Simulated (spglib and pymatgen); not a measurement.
**Li$_{2}$Mg in P-62m**

Space group P-62m (No. 189); a = b = 5.2965 Å, c = 5.0627 Å, α = β = 90.00°, γ = 120.00°

| atom | site | symmetry | x | y | z |
|---|---|---|---|---|---|
| Li | 3f | m2m | 0.3331 | 0.3331 | 0.0000 |
| Li | 1b | -62m | 0.0000 | 0.0000 | 0.5000 |
| Mg | 2d | -6.. | 0.3333 | 0.6667 | 0.5000 |

Question: Describe the stacking of atomic layers parallel to (101) and the surface mesh of an ideal cut.

Answer: Surface mesh 5.296 Å × 7.327 Å, angle 111.2°, area 36.18 Å². The stacking repeats (up to a lateral shift) every 3.399 Å. Layers (atoms within 0.1 Å grouped), per mesh:

| layer | height (Å) | atoms | gap to next (Å) |
|---|---|---|---|
| 1 | 0.00 | Li | 0.57 |
| 2 | 0.57 | Li | 0.57 |
| 3 | 1.13 | Mg | 0.57 |
| 4 | 1.70 | Li | 0.57 |
| 5 | 2.27 | Mg | 0.57 |
| 6 | 2.83 | Li | 0.57 |

Structure: Materials Project mp-1094576, relaxed with DFT. Analysis: spglib and pymatgen, 0.01 Å.
